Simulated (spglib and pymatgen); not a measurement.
Ca$_{2}$WN$_{2}$: a form to analyse

```
CELL_PARAMETERS angstrom
      5.49076    -2.57241     0.00000
      5.49076     2.57241     0.00000
     -2.96883     0.00000     5.87883
ATOMIC_POSITIONS crystal
  Ca 0.32215 0.32215 0.37112
  Ca 0.67785 0.67785 0.62888
  Ca 0.97492 0.97492 0.23213
  Ca 0.02508 0.02508 0.76787
  W  0.64464 0.64464 0.13029
  W  0.35536 0.35536 0.86971
  N  0.81597 0.81597 0.38565
  N  0.18403 0.18403 0.61435
  N  0.50100 0.50100 0.78312
  N  0.49900 0.49900 0.21688
```

**Question.** Compute the reciprocal basis b1, b2, b3 (a_i·b_j = 2π δ_ij).

**Answer.** rows in 1/Å:
```
 0.5722  -1.2213   0.2889
 0.5722   1.2213   0.2889
 0.0000   0.0000   1.0688
```

Zone volume 1.494 Å⁻³.

**Question.** Reduce the Γ-centred 10×10×8 Monkhorst–Pack mesh by symmetry and time reversal: how many points are left?

**Answer.** 227 of 800.

Structure: Materials Project mp-1446433, relaxed with DFT. Worked out with spglib and pymatgen to 0.01 Å.
